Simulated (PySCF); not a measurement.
Gas-phase reaction: GeBr₂ + Ge₂H₆ → 3 GeH₂ + Br₂

Method: PySCF energies plus ideal-gas RRHO corrections (1 bar). † marks an energy on the PBE0/def2-TZVP geometry and frequencies. CCSD(T) freezes the core. All species are closed-shell singlets. B3LYP is the form with VWN-RPA correlation. Br, Ge: all electrons, no relativistic terms. GeH₂: computed as isolated molecules; such fragments, hydroxides, amides, oligomers or adducts are transient or little studied in the gas. CCSD(T) isn't extrapolated to the basis-set limit; its ΔH°(298 K) is 695.7 kJ in def2-SVP and 722.1 kJ in def2-TZVPP. The harmonic model lacks anharmonicity and excited electronic states, which grow with temperature; levels with a mode under 35 cm⁻¹ are left out. Internal rotation in Ge₂H₆ is treated as a harmonic vibration of one conformer, which makes the entropy rough. Soft modes under 120 cm⁻¹ make the harmonic entropy rough for GeBr₂.

```tsv
level	ΔE electronic, kJ	ΔH°(298 K), kJ	ΔS°(298 K), J/K	ΔG°(600 K), kJ
B3LYP/def2-TZVP†	699	671	288	499
CCSD(T)/def2-TZVPP†	750	722	288	550
M06-2X/def2-TZVP†	735	707	288	535
PBE/def2-TZVP†	740	712	288	540
r2SCAN/def2-TZVP†	789	761	288	589
LDA/def2-TZVP†	828	800	288	628
```
ΔH° is lowest at B3LYP/def2-TZVP† and highest at LDA/def2-TZVP†. No reference value is set beside these.
